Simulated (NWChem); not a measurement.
C2H6O2Si; SMILES O=CCO[SiH3]

```xyz
11

O     -0.7619     2.3931     0.0000
C      0.3715     2.0106     0.0000
C      0.8000     0.5647     0.0000
O     -0.2853    -0.2924     0.0000
Si    -0.1959    -1.9581     0.0000
H      1.2407     2.7239     0.0000
H      1.4600     0.4282     0.8848
H      1.4600     0.4282    -0.8848
H     -1.5958    -2.4541     0.0000
H      0.5337    -2.4427     1.2138
H      0.5337    -2.4427    -1.2138
```
Atoms are numbered in this order, from 1.

Program: NWChem. The geometry was optimised at PBE0/def2-SVP. Level: PBE/def2-SVP with SMD (1 M gas to 1 M solution), gas-phase geometry. Reactions with the solvent are ignored.

```
solvent          dielectric constant  solvation free energy (kcal/mol)  cavity-dispersion-structure term (kcal/mol)  dipole in solution (D)
---------------  -------------------  --------------------------------  -------------------------------------------  ----------------------
water                           78.4                              -3.4                                          4.5                    4.33
1-octanol                       9.86                               ___                                          ___                     ___
ethylene glycol                 40.2                              -2.5                                          5.2                    4.31
dichloromethane                 8.93                              -5.1                                         -0.5                    3.79
tetrahydrofuran                 7.43                              -5.3                                         -1.2                    3.69
```

Q: Some entries are withheld; supply them.

A: 
- 1-octanol, solvation free energy (kcal/mol): -4.6
- 1-octanol, cavity-dispersion-structure term (kcal/mol): 2.0
- 1-octanol, dipole in solution (D): 4.10
